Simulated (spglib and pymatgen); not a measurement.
Li(CrS$_{2}$)$_{2}$: monoclinic, a = 5.8974 Å, b = 3.4196 Å, c = 6.0284 Å, α = 90.00°, β = 90.26°, γ = 90.00°.

Question: Compute d for (-2 1 3) and (322) and their interplanar angle.

Answer: d(-2 1 3) = 1.496 Å, d(322) = 1.185 Å, angle between normals 73.1°; both lie in the zone [-4 13 -7].

Question: Compute d for (213) and (3 -1 3) and their interplanar angle.

Answer: d(213) = 1.491 Å, d(3 -1 3) = 1.297 Å, angle between normals 49.4°; both lie in the zone [6 3 -5].

Question: Compute d for (0 2 -1) and (3 -2 0) and their interplanar angle.

Answer: d(0 2 -1) = 1.645 Å, d(3 -2 0) = 1.290 Å, angle between normals 136.6°; both lie in the zone [-2 -3 -6].

Structure: Materials Project mp-1238817, relaxed with DFT. Worked out with spglib and pymatgen to 0.01 Å.
